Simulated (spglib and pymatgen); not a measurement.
Space group P-62m (No. 189); a = b = 6.623 Å, c = 3.689 Å, α = β = 90.00°, γ = 120.00°

| atom | site | symmetry | x | y | z |
|---|---|---|---|---|---|
| Mn | 3f | m2m | 0.2489 | 0.2489 | 0.0000 |
| Nb | 3g | m2m | 0.5842 | 0.5842 | 0.5000 |
| Ge | 2c | -6.. | 0.3333 | 0.6667 | 0.0000 |
| Ge | 1b | -62m | 0.0000 | 0.0000 | 0.5000 |

All Nb atoms are moved by 0.15 Å along [010], the rest is kept.

Which space group has the crystal after this change?

Orthorhombic, point group mm2 (order 4, from 12), Pearson symbol oS18. Sites in one of the equivalent settings:

Space group Amm2 (No. 38); a = 3.6892 Å, b = 11.4720 Å, c = 6.6234 Å, α = β = γ = 90.00°

```csv
atom,site,symmetry,x,y,z
Mn,2a,mm2,0.0000,0.0000,0.7511
Mn,4d,m..,0.0000,0.1245,0.1245
Nb,2b,mm2,0.5000,0.5000,0.9384
Nb,4e,m..,0.5000,0.2921,0.3148
Ge,4d,m..,0.0000,0.3333,0.0000
Ge,2b,mm2,0.5000,0.5000,0.5000
```

Structure: Materials Project mp-9951, relaxed with DFT. Analysis: spglib and pymatgen, 0.01 Å.
